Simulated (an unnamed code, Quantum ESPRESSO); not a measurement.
# Ta2NO2 MXene, 1 layer in an electric field, part 4 of 6

How does Ta2NO2 MXene, 1 layer respond to a gate-like field without added charge?

Quantum ESPRESSO 7.5; plane-wave DFT, RPBE, GBRV ultrasoft pseudopotentials made under PBE; geometry and cross-check by the unnamed code with PAW datasets.

So far. Step 6 (Ground state: field 0.1 V/Å): The dipole goes from -0.0000 to 0.0260 e Å, 0.2596 e Å per V/Å. Step 7 (Potential by pp.x): The slope in the vacuum is 0.100 eV/Å for an applied 0.10 V/Å, as it should be.

### Step 8. Self-consistent run: field 0.2 V/Å

The input, f2.in:

```
&control
  prefix = 'f2'
  outdir = './out'
  pseudo_dir = './pseudo'
  calculation = 'scf'
  tprnfor = .true.
  tefield = .true.
  dipfield = .true.
/
&system
  ibrav = 0
  nat = 5
  ntyp = 3
  ecutwfc = 40
  ecutrho = 200
  input_dft = 'rpbe'
  occupations = 'smearing'
  smearing = 'fd'
  degauss = 0.004
  edir = 3
  emaxpos = 0.97
  eopreg = 0.04
  eamp = 0.00388938
/
&electrons
  conv_thr = 1e-09
  mixing_beta = 0.4
  electron_maxstep = 120
  mixing_mode = 'plain'
  startingpot = 'file'
/
ATOMIC_SPECIES
  O   15.9990  o_pbe_v1.2.uspp.F.UPF
  Ta  180.9479  ta_pbe_v1.uspp.F.UPF
  N   14.0070  n_pbe_v1.2.uspp.F.UPF
CELL_PARAMETERS angstrom
  3.13608604538426 -0.00000000000000 -0.00000000000000
  -1.56804302269213 2.71593018375665 -0.00000000000000
  -0.00000000000000 -0.00000000000000 21.92168877410000
ATOMIC_POSITIONS crystal
  O   0.333333333333 0.666666666667 0.396313481569
  Ta  0.666666666667 0.333333333333 0.445657718665
  N   0.000000000000 -0.000000000000 0.500000000648
  Ta  0.333333333333 0.666666666667 0.554342281871
  O   0.666666666667 0.333333333333 0.603686517246
K_POINTS automatic
  12 12 1 0 0 0
```

Run with:

```
$ cp -r out/f0.save out/f2.save
$ OMP_NUM_THREADS=1 mpirun -n 4 pw.x -nk 4 -in f2.in > f2.out
```

The log of the run:

```text
[banner, memory and clock lines left out]
Program PWSCF v.7.5 starts
[...]
number of electrons       =        43.00
     number of Kohn-Sham states=           26
     kinetic-energy cutoff     =      40.0000  Ry
     charge density cutoff     =     200.0000  Ry
[...]
number of k points=    74  Fermi-Dirac smearing, width (Ry)=  0.0040
[...]
Dense  grid:    60205 G-vectors     FFT dimensions: (  27,  27, 192)
[...]
The initial density is read from file :
[...]
negative rho (up, down):  1.962E-01 0.000E+00
[...]
Starting wfcs are   38 randomized atomic wfcs
[...]
negative rho (up, down):  1.962E-01 0.000E+00
[...]
estimated scf accuracy    <       0.10948809 Ry
[...]
negative rho (up, down):  1.962E-01 0.000E+00
[...]
estimated scf accuracy    <       3.75918760 Ry
[...]
negative rho (up, down):  1.962E-01 0.000E+00
[...]
estimated scf accuracy    <       0.00762950 Ry
[...]
negative rho (up, down):  1.962E-01 0.000E+00
[...]
estimated scf accuracy    <       0.00077310 Ry
[...]
negative rho (up, down):  1.962E-01 0.000E+00
[...]
estimated scf accuracy    <       0.00010645 Ry
[...]
negative rho (up, down):  1.962E-01 0.000E+00
[...]
estimated scf accuracy    <       0.00000998 Ry
[...]
negative rho (up, down):  1.962E-01 0.000E+00
[...]
estimated scf accuracy    <       0.00000535 Ry
[...]
negative rho (up, down):  1.962E-01 0.000E+00
[...]
estimated scf accuracy    <       0.00000016 Ry
[...]
negative rho (up, down):  1.962E-01 0.000E+00
[...]
estimated scf accuracy    <       0.00000067 Ry
[...]
negative rho (up, down):  1.962E-01 0.000E+00
[...]
estimated scf accuracy    <       0.00000010 Ry
[...]
negative rho (up, down):  1.962E-01 0.000E+00
[...]
estimated scf accuracy    <          4.7E-09 Ry
[...]
negative rho (up, down):  1.962E-01 0.000E+00
[...]
Computed dipole along edir(3) :
        Dipole                0.0981 Ry au,          0.2494 Debye
        Dipole field          0.0010 Ry au,
        E field amplitude [Ha a.u.]:  3.8894E-03
        Potential amp.        0.2315 Ry
        Total length         39.7689 bohr
[...]
the Fermi energy is     1.5242 ev
!    total energy              =    -369.05094081 Ry
     estimated scf accuracy    <          9.7E-10 Ry
     smearing contrib. (-TS)   =      -0.00130223 Ry
     internal energy E=F+TS    =    -369.04963858 Ry
[...]
one-electron contribution =   -3003.92314963 Ry
     hartree contribution      =    1503.06645665 Ry
     xc contribution           =    -104.88126139 Ry
     ewald contribution        =    1236.68898299 Ry
     electric field correction =      -0.00066720 Ry
     convergence has been achieved in  12 iterations
     negative rho (up, down):  1.962E-01 0.000E+00
[...]
Total force =     0.014332     Total SCF correction =     0.000214
[...]
```

Hardware: 4 MPI ranks of Arm Neoverse V2, shared host.

Read from the output:

* free energy: -5021.1938 eV
* energy at zero smearing: -5021.1850 eV
* Fermi energy: 1.524 eV
* dipole along the normal: 0.05192 e·Å

The dipole goes from -0.0000 to 0.0519 e Å, 0.2596 e Å per V/Å.

### Step 9. Electrostatic potential

The input, f2.pot.in:

```
&inputpp
  prefix = 'f2'
  outdir = './out'
  filplot = 'f2.pot.dat'
  plot_num = 11
/
```

Run with:

```
$ OMP_NUM_THREADS=1 mpirun -n 4 pp.x -in f2.pot.in > f2.pot.out
```

Read from the output:

| Item | Value |
| --- | --- |
| slope of the potential above | 0.2000 eV/Å |
| upper vacuum line continued to the top atoms, over the Fermi level | 4.984 eV |
| slope of the potential below | 0.2000 eV/Å |
| lower vacuum line continued to the bottom atoms, over the Fermi level | 5.178 eV |

The slope in the vacuum is 0.200 eV/Å for an applied 0.20 V/Å, as it should be.

### Step 10. Bands along a path: field 0.2 V/Å

The input, f2.bands.in:

```
&control
  prefix = 'f2.bands'
  outdir = './out'
  pseudo_dir = './pseudo'
  calculation = 'bands'
  tefield = .true.
  dipfield = .true.
/
&system
  ibrav = 0
  nat = 5
  ntyp = 3
  ecutwfc = 40
  ecutrho = 200
  input_dft = 'rpbe'
  occupations = 'smearing'
  smearing = 'fd'
  degauss = 0.004
  edir = 3
  emaxpos = 0.97
  eopreg = 0.04
  eamp = 0.00388938
  nbnd = 27
/
&electrons
  conv_thr = 1e-07
  mixing_beta = 0.4
  electron_maxstep = 120
  mixing_mode = 'local-TF'
/
ATOMIC_SPECIES
  O   15.9990  o_pbe_v1.2.uspp.F.UPF
  Ta  180.9479  ta_pbe_v1.uspp.F.UPF
  N   14.0070  n_pbe_v1.2.uspp.F.UPF
CELL_PARAMETERS angstrom
  3.13608604538426 -0.00000000000000 -0.00000000000000
  -1.56804302269213 2.71593018375665 -0.00000000000000
  -0.00000000000000 -0.00000000000000 21.92168877410000
ATOMIC_POSITIONS crystal
  O   0.333333333333 0.666666666667 0.396313481569
  Ta  0.666666666667 0.333333333333 0.445657718665
  N   0.000000000000 -0.000000000000 0.500000000648
  Ta  0.333333333333 0.666666666667 0.554342281871
  O   0.666666666667 0.333333333333 0.603686517246
K_POINTS crystal_b
4
  0.0000000000 0.0000000000 0.0000000000 14
  0.5000000000 0.0000000000 0.0000000000 14
  0.3333333333 0.3333333333 0.0000000000 14
  0.0000000000 0.0000000000 0.0000000000 1
```

Run with:

```
$ cp -r out/f2.save out/f2.bands.save
$ cp out/f2.xml out/f2.bands.xml
$ OMP_NUM_THREADS=1 mpirun -n 4 pw.x -nk 4 -in f2.bands.in > f2.bands.out
```

The log of the run:

```text
[banner, memory and clock lines left out]
Program PWSCF v.7.5 starts
[citation notice left out]

[...]
bravais-lattice index     =            0
     lattice parameter (alat)  =       5.9263  a.u.
     unit-cell volume          =    1260.0193 (a.u.)^3
     number of atoms/cell      =            5
     number of atomic types    =            3
     number of electrons       =        43.00
     number of Kohn-Sham states=           27
     kinetic-energy cutoff     =      40.0000  Ry
     charge density cutoff     =     200.0000  Ry
     Exchange-correlation= RPBE
                           (   1   4  44   4   0   0   0)

[...]
PseudoPot. # 1 for O  read from file:
     ./pseudo/o_pbe_v1.2.uspp.F.UPF
     Pseudo is Ultrasoft + core correction, Zval =  6.0
     Generated by new atomic code, or converted to UPF format
     Using radial grid of  737 points,  5 beta functions with:
                l(1) =   0
                l(2) =   0
                l(3) =   1
                l(4) =   1
                l(5) =   2
     Q(r) pseudized with  8 coefficients,  rinner =    0.900   0.900   0.900
                                                       0.900   0.900

     PseudoPot. # 2 for Ta read from file:
     ./pseudo/ta_pbe_v1.uspp.F.UPF
     Pseudo is Ultrasoft + core correction, Zval = 13.0
     Generated by new atomic code, or converted to UPF format
     Using radial grid of  921 points,  7 beta functions with:
                l(1) =   0
                l(2) =   0
                l(3) =   1
                l(4) =   1
                l(5) =   2
                l(6) =   2
                l(7) =   3
     Q(r) pseudized with  6 coefficients,  rinner =    1.300   1.300   1.300
                                                       1.300   1.300   1.300
                                                       1.300

     PseudoPot. # 3 for N  read from file:
     ./pseudo/n_pbe_v1.2.uspp.F.UPF
     Pseudo is Ultrasoft + core correction, Zval =  5.0
     Generated by new atomic code, or converted to UPF format
     Using radial grid of  729 points,  4 beta functions with:
                l(1) =   0
                l(2) =   0
                l(3) =   1
                l(4) =   1
     Q(r) pseudized with  8 coefficients,  rinner =    0.900   0.900   0.900

     atomic species   valence    mass     pseudopotential
     O                 6.00    15.99900     O ( 1.00)
     Ta               13.00   180.94790     Ta( 1.00)
     N                 5.00    14.00700     N ( 1.00)

     No symmetry found

[...]
number of k points=    43  Fermi-Dirac smearing, width (Ry)=  0.0040
[...]
Dense  grid:    60205 G-vectors     FFT dimensions: (  27,  27, 192)

     Smooth grid:    42917 G-vectors     FFT dimensions: (  24,  24, 180)

     The potential is recalculated from file :
     ./out/f2.bands.save/charge-density

     negative rho (up, down):  1.962E-01 0.000E+00

     Adding external electric field

     Computed dipole along edir(3) :
        Dipole                0.0981 Ry au,          0.2494 Debye
        Dipole field          0.0010 Ry au,

        E field amplitude [Ha a.u.]:  3.8894E-03
        Potential amp.        0.2315 Ry
        Total length         39.7689 bohr

     Starting wfcs are   38 randomized atomic wfcs

     Band Structure Calculation
     Davidson diagonalization with overlap

     ethr =  2.33E-10,  avg # of iterations = 33.0

     End of band structure calculation

          k = 0.0000 0.0000 0.0000 (  5285 PWs)   bands (ev):

   -68.2653 -68.2194 -35.0803 -34.5461 -34.5461 -34.5228 -34.4758 -34.4758
   -18.7432 -18.3085 -15.5551  -7.4224  -6.2036  -6.2036  -4.2781  -4.2781
    -4.2560  -2.5065  -2.3682  -2.3682   0.2636   0.2636   1.1136   2.9128
     2.9128   3.4521   4.1964

          k = 0.0357 0.0206 0.0000 (  5293 PWs)   bands (ev):

   -68.2647 -68.2191 -35.0779 -34.5656 -34.5487 -34.5117 -34.4833 -34.4766
   -18.7263 -18.3020 -15.5651  -7.4066  -6.2048  -6.1894  -4.3248  -4.2697
    -4.2264  -2.4874  -2.4509  -2.4147   0.2827   0.3222   1.1101   2.9274
     2.9342   3.4626   4.2545

[...]
```

Band numbers count within the set of bands kept for display. The electronic bands at the labelled points (eV, zero at the Fermi level; # counts the bands kept):

```
  point     #6     #7     #8     #9    #10    #11   #12   #13
      Γ  -4.03  -3.89  -3.89  -1.26  -1.26  -0.41  1.39  1.39
halfway  -4.87  -4.73  -4.11  -1.87   0.27   0.49  1.62  2.31
      M  -5.41  -4.57  -4.21  -2.26   1.18   1.74  1.86  2.75
halfway  -5.14  -5.07  -4.30  -1.44   1.01   1.09  1.73  2.76
      K  -5.22  -4.87  -4.83   0.05   0.06   0.06  2.46  2.57
halfway  -5.24  -4.69  -4.22  -1.20  -0.68   1.45  1.82  1.99
      Γ  -4.03  -3.89  -3.89  -1.26  -1.26  -0.41  1.39  1.39
```

Upper empty bands that drop with the field can be states of the vacuum, held by the sawtooth; they depend on the cell's width.

### Step 11. Self-consistent run: field -0.2 V/Å

f3.in, as its differences from the input of step 8:

```diff
@@ -1,3 +1,3 @@
 &control
-  prefix = 'f2'
+  prefix = 'f3'
   outdir = './out'
@@ -22,3 +22,3 @@
   eopreg = 0.04
-  eamp = 0.00388938
+  eamp = -0.00388938
 /
```

Run with:

```
$ cp -r out/f0.save out/f3.save
$ OMP_NUM_THREADS=1 mpirun -n 4 pw.x -nk 4 -in f3.in > f3.out
```

The log of the run:

```text
[banner, memory and clock lines left out]
Program PWSCF v.7.5 starts
[...]
number of electrons       =        43.00
     number of Kohn-Sham states=           26
     kinetic-energy cutoff     =      40.0000  Ry
     charge density cutoff     =     200.0000  Ry
[...]
number of k points=    74  Fermi-Dirac smearing, width (Ry)=  0.0040
[...]
Dense  grid:    60205 G-vectors     FFT dimensions: (  27,  27, 192)
[...]
The initial density is read from file :
[...]
negative rho (up, down):  1.962E-01 0.000E+00
[...]
Starting wfcs are   38 randomized atomic wfcs
[...]
negative rho (up, down):  1.962E-01 0.000E+00
[...]
estimated scf accuracy    <       0.10946681 Ry
[...]
negative rho (up, down):  1.962E-01 0.000E+00
[...]
estimated scf accuracy    <       3.76187269 Ry
[...]
negative rho (up, down):  1.962E-01 0.000E+00
[...]
estimated scf accuracy    <       0.00766803 Ry
[...]
negative rho (up, down):  1.962E-01 0.000E+00
[...]
estimated scf accuracy    <       0.00076340 Ry
[...]
negative rho (up, down):  1.962E-01 0.000E+00
[...]
estimated scf accuracy    <       0.00011154 Ry
[...]
negative rho (up, down):  1.962E-01 0.000E+00
[...]
estimated scf accuracy    <       0.00001139 Ry
[...]
negative rho (up, down):  1.962E-01 0.000E+00
[...]
estimated scf accuracy    <       0.00000551 Ry
[...]
negative rho (up, down):  1.962E-01 0.000E+00
[...]
estimated scf accuracy    <       0.00000016 Ry
[...]
negative rho (up, down):  1.962E-01 0.000E+00
[...]
estimated scf accuracy    <       0.00000055 Ry
[...]
negative rho (up, down):  1.962E-01 0.000E+00
[...]
estimated scf accuracy    <       0.00000010 Ry
[...]
negative rho (up, down):  1.962E-01 0.000E+00
[...]
estimated scf accuracy    <          4.5E-09 Ry
[...]
negative rho (up, down):  1.962E-01 0.000E+00
[...]
Computed dipole along edir(3) :
        Dipole               -0.0981 Ry au,         -0.2493 Debye
        Dipole field         -0.0010 Ry au,
        E field amplitude [Ha a.u.]: -3.8894E-03
        Potential amp.       -0.2315 Ry
        Total length         39.7689 bohr
[...]
the Fermi energy is     1.4585 ev
!    total energy              =    -369.05094078 Ry
     estimated scf accuracy    <          7.0E-10 Ry
     smearing contrib. (-TS)   =      -0.00130223 Ry
     internal energy E=F+TS    =    -369.04963855 Ry
[...]
one-electron contribution =   -3003.92310310 Ry
     hartree contribution      =    1503.06641077 Ry
     xc contribution           =    -104.88126213 Ry
     ewald contribution        =    1236.68898299 Ry
     electric field correction =      -0.00066709 Ry
     convergence has been achieved in  12 iterations
     negative rho (up, down):  1.962E-01 0.000E+00
[...]
Total force =     0.014334     Total SCF correction =     0.000182
[...]
```

This step gave:

```
Fermi energy            : 1.458 eV
dipole along the normal : -0.05190 e·Å
```

The dipole goes from -0.0000 to -0.0519 e Å, 0.2595 e Å per V/Å.

### Step 12. Electrostatic potential

The input, f3.pot.in:

```
&inputpp
  prefix = 'f3'
  outdir = './out'
  filplot = 'f3.pot.dat'
  plot_num = 11
/
```

Run with:

```
$ OMP_NUM_THREADS=1 mpirun -n 4 pp.x -in f3.pot.in > f3.pot.out
```

Numbers from this step:

```
slope of the potential above                                          : -0.2000 eV/Å
upper vacuum line continued to the top atoms, over the Fermi level    : 5.177 eV
slope of the potential below                                          : -0.2000 eV/Å
lower vacuum line continued to the bottom atoms, over the Fermi level : 4.984 eV
```

The slope in the vacuum is -0.200 eV/Å for an applied -0.20 V/Å, as it should be.

Each curve counts from the Fermi level of its own run.

The potential energy (potential at 0 V/Å) oscillates, so the rows of the table below give means over windows of 1 Å about each position, cut where the curve ends. Its maxima inside the range that stand out by 2 % of the span (Å: eV): 9.7: -9.53, 12.2: -9.53. Its minima: 8.9: -11.1, 11.0: -13.4, 13.0: -11.1.

The runs together. The potential energy by z; means over each step:

```
z (Å)  potential at 0 V/Å (eV)  potential at 0.1 V/Å (eV)  potential at 0.2 V/Å (eV)  potential at -0.2 V/Å (eV)
    0                     5.08                       4.38                       3.67                        6.49
    1                     5.08                       4.36                       3.64                        6.52
    2                     5.08                       4.46                       3.84                        6.32
    3                     5.08                       4.56                       4.04                        6.12
    4                     5.08                       4.66                       4.24                        5.92
    5                     5.08                       4.76                       4.44                        5.72
    6                     5.08                       4.86                       4.64                        5.52
    7                     4.98                       4.86                       4.74                        5.23
    8                     1.50                       1.45                       1.41                        1.59
    9                    -9.86                      -9.87                      -9.88                       -9.84
   10                    -9.61                      -9.61                      -9.61                       -9.60
   11                    -11.7                      -11.7                      -11.7                       -11.7
   12                    -9.59                      -9.59                      -9.59                       -9.59
   13                    -9.56                      -9.55                      -9.54                       -9.58
   14                     2.32                       2.36                       2.41                        2.22
   15                     5.01                       5.14                       5.27                        4.75
   16                     5.08                       5.31                       5.53                        4.62
   17                     5.08                       5.41                       5.74                        4.42
   18                     5.08                       5.51                       5.94                        4.22
   19                     5.08                       5.61                       6.14                        4.02
   20                     5.08                       5.71                       6.34                        3.82
   21                     5.08                       5.75                       6.42                        3.74
```

(Part 4 of 6 ends here.)

[Logs are printed without paths, hosts, clocks, repeated set-up lines and the standing remarks that a program may print on its own settings, such as how far it seeks lower states.]

[Hosts, paths, dates, database ids (printed as entryN), source tags and the programs' standing remarks are cut or masked in the printed files.]

[Maps of the electrostatic potential energy from the unnamed code leave out the sawtooth potential of an applied field or a dipole correction, so their vacuum need not be flat; planar profiles and work functions include it.]
